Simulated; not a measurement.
Band structure of CrB4 (P1, 5 atoms in the cell).

```
CELL_PARAMETERS angstrom
     -1.42485     2.36627     2.72992
      1.42485    -2.36627     2.72992
      1.42485     2.36627    -2.72992
ATOMIC_POSITIONS crystal
  Cr 0.99100 0.96904 0.96586
  B  0.50840 0.33243 0.17681
  B  0.48252 0.68984 0.84187
  B  0.15148 0.33694 0.82412
  B  0.86660 0.67175 0.19134
```

Level of theory: LDA (PW92), PAW files made with PBE (plane waves).

Settings: basis.ecutwfc = 420 eV; kpoints.mp_grid.grid = 6 9 9; hamiltonian.xc = lda; hamiltonian.pseudopotentials = {kind: paw} (the program's default PAW files); scf.occupations.method = fermi_dirac; scf.occupations.width = 0.1 eV; kpoints.band_path.npoints = 8.

The starting cell comes from a database of computed structures (which also holds hypothetical and non-ambient phases and stackings), without a prior relaxation at this level. Its atoms were displaced at random from the sites of space group no. 71. Spin polarisation is off.

Levels in eV from the Fermi level, bands 10 to 17:
```
point     10     11     12     13    14    15    16    17
-----  -----  -----  -----  -----  ----  ----  ----  ----
Γ      -4.18  -2.72  -2.23  -0.97  3.15  3.47  3.89  4.04
X      -4.02  -2.57  -2.48  -0.21  1.06  1.38  1.79  3.24
L      -4.23  -2.63  -2.27  -0.21  1.07  1.21  1.96  3.21
T      -4.58  -3.82  -1.88  -0.40  0.14  1.69  2.66  4.67
W      -3.70  -3.40  -2.96  -1.00  1.28  1.52  2.81  3.85
R      -4.87  -3.88  -3.34  -1.63  1.59  2.59  3.16  3.42
X1     -4.02  -2.57  -2.48  -0.21  1.06  1.38  1.79  3.24
Z      -2.15  -1.91  -0.43  -0.09  0.64  1.39  1.97  2.76
Y      -2.17  -2.00  -0.32  -0.25  0.35  1.71  1.98  2.79
S      -3.10  -3.04  -2.00  -0.05  0.36  2.57  3.25  3.75
```

No band crosses the Fermi level by more than 0.03 eV along this path.

Keys are those of the program.
